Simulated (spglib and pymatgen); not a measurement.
```cif
data_N12Sr4W4
_chemical_formula_sum 'Sr4 W4 N12'
_space_group_name_H-M_alt 'C2/m'
_space_group_IT_number 12
_space_group_name_Hall '-C 2y'
_cell_length_a 12.27366
_cell_length_b 3.82253
_cell_length_c 6.70072
_cell_angle_alpha 90.000
_cell_angle_beta 103.582
_cell_angle_gamma 90.000
loop_
_atom_site_label
_atom_site_type_symbol
_atom_site_symmetry_multiplicity
_atom_site_Wyckoff_symbol
_atom_site_fract_x
_atom_site_fract_y
_atom_site_fract_z
_atom_site_occupancy
Sr1 Sr 4 i 0.11699 0.50000 0.33537 1
W1 W 4 i 0.34801 0.50000 0.13023 1
N1 N 4 i 0.15396 0.00000 0.60502 1
N2 N 4 i 0.00268 0.00000 0.10691 1
N3 N 4 i 0.32051 0.00000 0.02444 1
```

### Question
Decompose the zone-centre vibrations into irreducible representations and say which are IR or Raman active.

### Answer
Point group 2/m, 10 atoms in the primitive cell, 30 modes. Γ = 10Ag + 5Bg + 5Au + 10Bu. Acoustic: Au + 2Bu. IR active: 4Au + 8Bu. Raman active: 10Ag + 5Bg. Silent: none. (Labels as in phonopy's character tables, standard setting.)

Structure: Materials Project mp-989513, relaxed with DFT. Worked out with spglib and pymatgen to 0.01 Å.
